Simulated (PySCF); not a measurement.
Gas-phase reaction: 3 Ge(CH3)4 → 3 GeH3 + 3 H + 4 C3H6 (cyclic)

Computed with PySCF and rigid-rotor harmonic-oscillator thermochemistry at 1 bar. † marks an energy on the PBE0/def2-TZVP geometry and frequencies; other levels use their own. MP2 and CCSD(T) freeze the core. 6-31G* has spherical d functions here. Open shells (unrestricted): GeH3 (multiplicity 2), H (multiplicity 2); the rest are closed-shell singlets. B3LYP is the form with VWN-RPA correlation. Ge: all electrons, no relativistic terms. GeH3: computed as isolated molecules; such fragments, hydroxides, amides, oligomers or adducts are transient or little studied in the gas. MP2 isn't extrapolated to the basis-set limit. CCSD(T) isn't extrapolated to the basis-set limit.

```
level               ΔH°(298 K), kJ
------------------  --------------
B3LYP/6-31G*                  1730
B3LYP/def2-TZVP†              1765
BLYP/def2-TZVP†               1720
CCSD(T)/def2-SVP†             1701
HF/6-31G*                      [?]
MP2/def2-SVP†                  [?]
PBE/def2-SVP                   [?]
PBE/def2-TZVP†                 [?]
PBE0/def2-SVP†                1724
ωB97X-V/def2-TZVP†            1843
```

Question: Complete the blanks.

Answer: 
- HF/6-31G*, ΔH°(298 K), kJ: 1447
- MP2/def2-SVP†, ΔH°(298 K), kJ: 1703
- PBE/def2-SVP, ΔH°(298 K), kJ: 1696
- PBE/def2-TZVP†, ΔH°(298 K), kJ: 1744
